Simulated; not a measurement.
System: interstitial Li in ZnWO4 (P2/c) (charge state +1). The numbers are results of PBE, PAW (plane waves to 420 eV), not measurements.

Cell of 96 host sites held at the relaxed PBE lattice; the Γ point alone; Fermi-Dirac width 0.01 eV, spin-restricted; finite-size errors left in. No zero-point or tunnelling terms. Spin-orbit coupling is left out. The charge state is imposed; whether it is stable for some Fermi level was not computed. Sites that were not tried may lie lower.

Image 4 of the converged band (Li moves alone to another site), 0.53 eV above the start, with the true forces in eV/Å:

```xyz
97
Lattice="9.466 0.000 -0.025 0.000 11.650 0.000 -0.128 0.000 9.914" Properties=species:S:1:pos:R:3:forces:R:3 pbc="T T T"
Zn     2.275     4.025     3.729    0.0055    0.0031    0.0045
Zn     2.215     4.026     8.626    0.0027    0.0125   -0.0004
Zn     2.345     9.574     3.834   -0.0358    0.1297    0.0025
Zn     2.252     9.804     8.712   -0.0037    0.0052    0.0058
Zn     7.023     3.985     3.689    0.0042   -0.0125    0.0030
Zn     6.971     3.972     8.641    0.0008   -0.0026    0.0001
Zn     7.079     9.798     3.741   -0.0078   -0.0128    0.0282
Zn     7.039     9.801     8.617   -0.0053   -0.0282   -0.0121
Zn     2.302     2.094     1.174   -0.0014    0.0570    0.0225
Zn     2.280     1.863     6.159   -0.0056    0.0093    0.0103
Zn     2.390     7.624     1.221   -0.0036    0.0208    0.0141
Zn     2.317     7.623     6.248   -0.0004    0.0218   -0.0084
Zn     7.032     1.865     1.206    0.0043    0.0048    0.0126
Zn     6.956     1.835     6.196    0.0053   -0.0088   -0.0026
Zn     7.095     7.644     1.242   -0.0029   -0.0188    0.0064
Zn     7.027     7.672     6.194   -0.0003   -0.0153   -0.0016
W     -0.122     1.126     3.726    0.0511   -0.0120    0.0101
W     -0.135     1.068     8.635    0.0097    0.0022    0.0123
W     -0.041     6.892     3.733    0.0031    0.0030    0.0080
W     -0.091     6.905     8.688   -0.0014    0.0049    0.0013
W      4.677     1.022     3.728   -0.0128   -0.0104    0.0013
W      4.545     1.048     8.692    0.0036    0.0075   -0.0004
W      4.708     6.860     3.713   -0.0225    0.0109    0.0063
W      4.654     6.880     8.663   -0.0173   -0.0064    0.0023
W     -0.057     4.795     1.235    0.0089    0.0025    0.0078
W     -0.126     4.771     6.201    0.0022    0.0137   -0.0081
W     -0.125    10.649     1.209   -0.0522   -0.0030    0.0176
W     -0.038    10.602     6.171   -0.0332   -0.0086    0.0242
W      4.696     4.759     1.216    0.0269    0.0108    0.0090
W      4.622     4.750     6.177    0.0178    0.0006   -0.0094
W      4.844    10.544     1.239    0.0360    0.0026    0.0323
W      4.685    10.587     6.226   -0.0077    0.0101   -0.0017
O      3.673     0.593     0.337   -0.0320   -0.0018    0.0217
O      3.639     0.589     5.261   -0.0041    0.0094    0.0090
O      3.725     6.420     0.295   -0.0020    0.0042    0.0006
O      3.645     6.419     5.252   -0.0022    0.0020    0.0001
O      8.397     0.614     0.258    0.0034   -0.0015    0.0228
O      8.354     0.640     5.234    0.0181   -0.0046    0.0025
O      8.444     6.447     0.295    0.0032   -0.0035   -0.0002
O      8.371     6.450     5.252    0.0129    0.0024   -0.0017
O      0.932     5.230     4.657   -0.0025    0.0096    0.0033
O      0.882     5.237     9.612   -0.0017    0.0006    0.0010
O      0.957    11.058     4.619   -0.0163   -0.0057    0.0187
O      0.871    11.073     9.617    0.0054    0.0018    0.0182
O      5.674     5.203     4.626   -0.0018   -0.0028    0.0089
O      5.620     5.199     9.584    0.0028   -0.0017    0.0058
O      5.721    11.031     4.686   -0.0067   -0.0036    0.0092
O      5.662    11.011     9.612    0.0075   -0.0017    0.0026
O      0.900     0.770     2.124    0.0488   -0.0408    0.0581
O      0.917     0.642     7.101    0.0015   -0.0031    0.0199
O      0.988     6.474     2.186   -0.0007   -0.0039    0.0034
O      0.927     6.447     7.154    0.0056    0.0011   -0.0029
O      5.731     0.562     2.160   -0.0159   -0.0035    0.0148
O      5.622     0.604     7.143   -0.0088    0.0000    0.0060
O      5.725     6.411     2.165   -0.0050   -0.0006   -0.0039
O      5.659     6.428     7.114    0.0019    0.0026   -0.0006
O      3.668     5.187     2.760   -0.0005    0.0109    0.0079
O      3.599     5.210     7.711    0.0006    0.0061    0.0092
O      3.783    10.917     2.859   -0.0182    0.0302    0.0026
O      3.619    11.018     7.777   -0.0052   -0.0060    0.0118
O      8.395     5.243     2.760   -0.0030   -0.0016    0.0018
O      8.335     5.229     7.726    0.0004   -0.0025   -0.0004
O      8.359    11.103     2.749   -0.0089   -0.0154    0.0071
O      8.363    11.054     7.698   -0.0074    0.0040    0.0156
O      3.464     2.070     2.917    0.0034    0.0547    0.0015
O      3.388     2.171     7.906   -0.0114    0.0077    0.0074
O      3.476     7.960     2.951   -0.0040    0.0195    0.0096
O      3.428     7.992     7.943   -0.0032    0.0073   -0.0003
O      8.156     2.244     2.942    0.0338   -0.0392    0.0099
O      8.118     2.186     7.883   -0.0006   -0.0091    0.0091
O      8.240     8.027     2.957    0.0050   -0.0071   -0.0006
O      8.167     8.011     7.905    0.0038   -0.0068    0.0044
O      1.175     3.704     2.001   -0.0129    0.0088    0.0001
O      1.095     3.664     6.937    0.0035    0.0008    0.0076
O      1.195     9.700     2.036   -0.0106   -0.0384   -0.0291
O      1.136     9.497     6.962   -0.0041   -0.0017    0.0103
O      5.890     3.632     1.966   -0.0030    0.0039    0.0020
O      5.829     3.644     6.933    0.0042   -0.0081    0.0063
O      5.987     9.396     2.001    0.0108   -0.0186    0.0199
O      5.878     9.455     6.963   -0.0062   -0.0021    0.0073
O      1.114     2.209     4.465    0.0045    0.0077    0.0133
O      1.044     2.205     9.389   -0.0045    0.0017    0.0168
O      1.165     7.995     4.517    0.0067    0.0203   -0.0115
O      1.092     8.026     9.471    0.0033   -0.0038    0.0010
O      5.861     2.165     4.460   -0.0088   -0.0229   -0.0058
O      5.776     2.153     9.422   -0.0142   -0.0169    0.0102
O      5.882     7.990     4.470    0.0005    0.0006    0.0027
O      5.831     7.994     9.432    0.0027    0.0080    0.0069
O      3.491     3.652     0.436   -0.0027    0.0098   -0.0044
O      3.435     3.629     5.404    0.0014    0.0032    0.0097
O      3.541     9.501     0.525   -0.0089    0.0254    0.0241
O      3.486     9.448     5.496   -0.0073    0.0092    0.0012
O      8.240     3.660     0.453   -0.0068   -0.0056   -0.0003
O      8.156     3.659     5.414   -0.0029   -0.0038   -0.0017
O      8.240     9.445     0.453   -0.0280   -0.0250   -0.0164
O      8.211     9.484     5.418   -0.0046   -0.0081    0.0120
Li     2.291    -0.306     2.051    0.1234   -0.1454   -0.5937
```
